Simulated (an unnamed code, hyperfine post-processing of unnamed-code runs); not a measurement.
# 7Li NMR of paramagnetic Li2VP2O8, part 2 of 2

Aim: the shifts that the unpaired electrons of V give to the NMR lines of 7Li, 31P and 17O in Li2VP2O8 at 340 K.

DFT, PBEsol+U, plane-wave PAW, default files, collinear spin, scalar-relativistic.

So far. Step 2 (Saturated spin state): Spin density in the ac plane at fractional y = 0.718, with atoms of P and O and Li within 0.2 Å of it.

### 3. Reversing single moments

Above the ordering point the moments are not free: their couplings set the Weiss constant, which scales every shift. Reversing one ion measures these couplings, and shows at once how much of each shift that ion sends.

Contents of input.yaml:

```yaml
crystal:
  lattice:
    - [4.5202476487, -2.3119940003, 0.0]
    - [4.5202476487, 2.3119940003, 0.0]
    - [-1.6091309892, 0.0, 13.8622435943]
  atoms:
    - { symbol: V, position: [-0.0211540228, 1.0340189485, 0.49547166], spin: -0.8 }
    - { symbol: V, position: [1.0340189485, -0.0211540228, 0.99547166], spin: 0.8 }
    - { symbol: P, position: [0.7180877538, 0.6115780895, 0.8839289701] }
    - { symbol: P, position: [0.6115780895, 0.7180877538, 0.3839289701] }
    - { symbol: P, position: [0.3550658389, 0.3299797083, 0.1064683477] }
    - { symbol: P, position: [0.3299797083, 0.3550658389, 0.6064683477] }
    - { symbol: O, position: [0.0642807107, 0.3135566562, 0.072360694] }
    - { symbol: O, position: [0.1724727084, 0.6214479692, 0.5292336804] }
    - { symbol: O, position: [0.1387769888, 0.5232306174, 0.69570383] }
    - { symbol: O, position: [0.6849920616, 0.9741811643, 0.4083006215] }
    - { symbol: O, position: [0.2352432105, 0.8939512773, 0.3828721764] }
    - { symbol: O, position: [0.739027882, 0.5344515395, 0.288294915] }
    - { symbol: O, position: [0.4645608943, 0.7622509625, 0.9646219077] }
    - { symbol: O, position: [0.5344515395, 0.739027882, 0.788294915] }
    - { symbol: O, position: [0.9741811643, 0.6849920616, 0.9083006215] }
    - { symbol: O, position: [0.694589776, 0.2267156474, 0.6153955277] }
    - { symbol: O, position: [0.2267156474, 0.694589776, 0.1153955277] }
    - { symbol: O, position: [0.3135566562, 0.0642807107, 0.572360694] }
    - { symbol: O, position: [0.7622509625, 0.4645608943, 0.4646219077] }
    - { symbol: O, position: [0.5232306174, 0.1387769888, 0.19570383] }
    - { symbol: O, position: [0.8939512773, 0.2352432105, 0.8828721764] }
    - { symbol: O, position: [0.6214479692, 0.1724727084, 0.0292336804] }
    - { symbol: Li, position: [0.6308532757, 0.6957892336, 0.1651158348] }
    - { symbol: Li, position: [0.6957892336, 0.6308532757, 0.6651158348] }
    - { symbol: Li, position: [0.847633034, 0.0931710746, 0.2866848347] }
    - { symbol: Li, position: [0.0931710746, 0.847633034, 0.7866848347] }
magnetization:
  spin_polarized: true
kpoints:
  mp_grid: { grid: [6, 6, 2] }
scf:
  lower_state_search: "off"
  occupations: { method: fermi_dirac, width: 0.02 }
hamiltonian:
  xc: pbesol
  hubbard: [{ species: V, l: d, u_eff: 3.25 }]
output:
  efg:
    contact_densities: true
    quadrupole_moments_barn: { V: -0.052, O: -0.02558, Li: -0.0401 }
  forces: false
```

Launch:

```console
$ dft run input.yaml --threads 4 --pin off --max-ram 16384MiB --backend cpu --events-out ev --progress --plain --runs-dir out
```

Log:

```text
[a pick of lines, long numbers rounded; other set-up, energy and force rows are left out]
[...]
atom   1  V  V_zz =    +3.553502   η = 0.4249   by run symmetry: allowed   C_q = -4.4680 MHz
[...]
atom   2  V  V_zz =    +3.553338   η = 0.4249   by run symmetry: allowed   C_q = -4.4678 MHz
[...]
atom   3  P  V_zz =    -2.921352   η = 0.9495   by run symmetry: allowed
[...]
atom   4  P  V_zz =    -2.921329   η = 0.9495   by run symmetry: allowed
[...]
atom   5  P  V_zz =    -3.505063   η = 0.9777   by run symmetry: allowed
[...]
atom   6  P  V_zz =    -3.505040   η = 0.9777   by run symmetry: allowed
[...]
atom   7  O  V_zz =    +9.502400   η = 0.6982   by run symmetry: allowed   C_q = -5.8774 MHz
[...]
atom   8  O  V_zz =    +8.865783   η = 0.0385   by run symmetry: allowed   C_q = -5.4837 MHz
[...]
atom   9  O  V_zz =    +7.877824   η = 0.3183   by run symmetry: allowed   C_q = -4.8726 MHz
[...]
atom  12  O  V_zz =    +8.225470   η = 0.1690   by run symmetry: allowed   C_q = -5.0876 MHz
[...]
atom  13  O  V_zz =    +9.493808   η = 0.2274   by run symmetry: allowed   C_q = -5.8721 MHz
[...]
atom  14  O  V_zz =    +8.225428   η = 0.1690   by run symmetry: allowed   C_q = -5.0876 MHz
[...]
atom  19  O  V_zz =    +9.493966   η = 0.2274   by run symmetry: allowed   C_q = -5.8722 MHz
[...]
atom  20  O  V_zz =    +7.877773   η = 0.3182   by run symmetry: allowed   C_q = -4.8726 MHz
[...]
atom  21  O  V_zz =    +9.182972   η = 0.4785   by run symmetry: allowed   C_q = -5.6799 MHz
[...]
atom  22  O  V_zz =    +8.865539   η = 0.0385   by run symmetry: allowed   C_q = -5.4835 MHz
[...]
atom  23  Li V_zz =    +0.093275   η = 0.6075   by run symmetry: allowed   C_q = -0.0904 MHz
[...]
atom  24  Li V_zz =    +0.093275   η = 0.6075   by run symmetry: allowed   C_q = -0.0904 MHz
[...]
atom  25  Li V_zz =    +0.243814   η = 0.7006   by run symmetry: allowed   C_q = -0.2364 MHz
[...]
atom  26  Li V_zz =    +0.243812   η = 0.7006   by run symmetry: allowed   C_q = -0.2364 MHz
[...]
Occupation matrices written to <dir>
```

The job ended after 3.1 min (4 threads of Arm Neoverse V1, shared host; peak memory 2.4 GiB; 12 min of CPU time).

The parallel state has -18530.8278 eV at zero smearing. Each flip reverses one ion with all its periodic images. It gives an energy and, by half the change of the contact field, the share of that set of ions in each shift at 340 K (ppm; atoms of one site can get unlike shares):

```tsv
atom reversed	energy (eV)	change (meV)	Li(1)	Li(2)	P(1)	P(2)	O(1)	O(2)	O(3)
V1	-18530.8278	0.0	-7.1 / -3.6	13 / 51	5.1 / 1790	7.2 / 1630	-697 / 0.6	-1720 / 0.9	21 / 182
```

In mean-field theory Θ = ΔE (S + 1) / (6 S k_B): Θ = 0 K. Couplings between an ion and its own images are missing, and in this cell images lie no farther than 1.2 times the shortest distance between magnetic ions, so couplings that may matter are lost and this Θ is not relied on. Θ = 0 is used for the shifts.

### 4. The ladder of functionals

Spin transfer to the ligands hangs on how far the functional delocalises the open shell, so other levels show how much the fields depend on it.

Contact fields (T) with all moments parallel; times on 4 threads of Arm Neoverse V1, shared host.

```tsv
level	moment (μB)	time	Li(1)	Li(2)	P(1)	P(2)	O(1)	O(2)
PBEsol +U V 3.25 eV	2.00	2 min	-0.00546	0.0328	0.910	0.826	-0.353	-0.869
PBEsol +U V 4 eV	2.00	1.7 min	-0.00560	0.0318	0.871	0.800	-0.392	-0.929
PBEsol +U V 2 eV	2.00	2 min	-0.00528	0.0346	0.991	0.881	-0.289	-0.774
```

### 5. Shifts at temperature

The shift is δ = B · g μB (S + 1) / (3 k_B (T − Θ)) with g = 2; at 340 K and Θ = 0 K one tesla gives 1976 ppm. The anisotropy is a sum over point dipoles on the V ions, scaled alike; on atoms bound to V, spin in their own p shell adds an anisotropy that this leaves out.

```tsv
site	nucleus	δ_iso (ppm)	reduced anisotropy (ppm)	asymmetry
Li(1)	7Li	-11	62	0.53
Li(2)	7Li	65	180	0.05
P(1)	31P	1800	-49	0.76
P(2)	31P	1630	-49	0.75
O(1)	17O	-697	447	0.06
O(2)	17O	-1720	628	0.23
O(3)	17O	203	73	0.54
O(4)	17O	-702	449	0.03
O(5)	17O	-373	460	0.04
O(6)	17O	110	79	0.26
O(7)	17O	-1510	582	0.27
O(8)	17O	-60	363	0.08
```

The reduced anisotropy is δ_zz − δ_iso, with zz the principal value farthest from δ_iso. The Weiss constant adds its own doubt: exchange couplings from semilocal functionals with a U can miss even their sign, and a Θ lower by 100 K would lower every shift by 23 %.

17O MAS at 7.05 T (40.7 MHz), 62.5 kHz, 340 K; contact and dipolar shift alone, no orbital or quadrupolar part; lines under 1.5 % of the strongest are left out. Lines of the NMR spectrum (strongest = 100):

```tsv
position (ppm)	label	intensity
-1716.5	O(2) centre	98
-1506.8	O(7) centre	98
-701.8	O(4) centre	99
-696.5	O(1) centre	99
-372.7	O(5) centre	99
-60.3	O(8) centre	99
109.7	O(6) centre	100
202.7	O(3) centre	100
```

### 6. What came out

```json
{"spin of V": "0.50", "Weiss constant, mean field (rough, not used)": "0 K", "7Li contact shift at 340 K, Θ = 0 K": "-11, 65 ppm", "31P contact shift at 340 K, Θ = 0 K": "1800, 1630 ppm", "17O contact shift at 340 K, Θ = 0 K": "-697, -1720, 203, -702, -373, 110, -1510, -60 ppm"}
```

What this shows: At 340 K the V moments shift 7Li on Li(1) by -11 ppm, 7Li on Li(2) by 65 ppm, 31P on P(1) by 1800 ppm, 31P on P(2) by 1630 ppm, 17O on O(1) by -697 ppm and 17O on O(2) by -1720 ppm, scaled with a pure Curie law. No measured Weiss constant is at hand, and the one from single flips is too rough to scale with, so the shifts are given for a pure Curie law; each 30 K of Θ would move them by about 9 %. Over the levels shown that keep the moment, the field at Li(1) runs from -0.00560 T (PBEsol +U V 4 eV) to -0.00528 T (PBEsol +U V 2 eV). 1 further run of this session (trial settings, or flips that did not finish) is not shown. The shift of Li(1) is negative: the spin density at the nucleus is opposite to the V moments, the mark of spin polarisation outweighing delocalisation. All this holds only well above the ordering temperature and the strongest exchange, neither of which is computed. The orbital (chemical) shift and the pseudocontact shift from g anisotropy are not included. The moment is taken as spin only; V in this state can carry an orbital part, which tends to lower the real effective moment. For anions bound to the magnetic ion the point-dipole anisotropy lacks the spin in their own p orbitals, and their lines are broad and relax fast. On O(1), O(2), O(3), O(4), O(5) and O(6) and others total and valence fields differ by over a quarter of the total (by up to 4.7 times the total); that core part hangs on the functional and on the program's treatment of the cores, and where it exceeds the total neither size nor sign of the shift is settled. The dipole sum is for a spherical crystallite; bulk susceptibility, which broadens real lines, and quadrupolar couplings are left out.

[Logs are printed without paths, hosts, clocks, repeated set-up lines and the standing remarks that a program may print on its own settings, such as how far it seeks lower states.]

[Hosts, paths, dates, database ids (printed as entryN), source tags and the programs' standing remarks are cut or masked in the printed files.]
